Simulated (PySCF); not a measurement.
Gas-phase reaction: 2 InF + Cl₂ → 2 InCl + 2 F

Energies from PySCF, thermal terms from the rigid-rotor harmonic-oscillator model, ideal gas at 1 bar. † marks an energy on the PBE0/def2-TZVP geometry and frequencies. MP2 and CCSD(T) freeze the core. Open shells (unrestricted): F (multiplicity 2, electronic degeneracy 6); the rest are closed-shell singlets. Spin-orbit splitting is ignored; it lowers the true energy and changes the entropy of F. In: scalar-relativistic def2 core potential, no spin-orbit coupling. MP2 isn't extrapolated to the basis-set limit; its ΔH°(298 K) is 383.6 kJ in def2-SVP and 443.2 kJ in def2-TZVPP. CCSD(T) isn't extrapolated to the basis-set limit; its ΔH°(298 K) is 344.7 kJ in def2-SVP and 400.7 kJ in def2-TZVPP. The harmonic model lacks anharmonicity and excited electronic states, which grow with temperature; levels with a mode under 35 cm⁻¹ are left out.

ΔH° and ΔS° at 298 K: CCSD(T)/def2-TZVPP† 401 kJ, 122 J/K; M06-2X/def2-TZVP† 419 kJ, 122 J/K; MP2/def2-SVP† 384 kJ, 122 J/K.

Question: With the heat capacities included, give log10 K (1 bar) at 500, 1200, 1400, 2000, 2500 K from CCSD(T)/def2-TZVPP†, M06-2X/def2-TZVP†, MP2/def2-SVP†.

Answer: 
```
T (K)  CCSD(T)/def2-TZVPP†  M06-2X/def2-TZVP†  MP2/def2-SVP†
-----  -------------------  -----------------  -------------
500                  -35.4              -37.4          -33.6
1200                 -10.8              -11.6          -10.0
1400                  -8.3               -8.9           -7.6
2000                  -3.7               -4.2           -3.2
2500                  -1.5               -1.9           -1.2
```
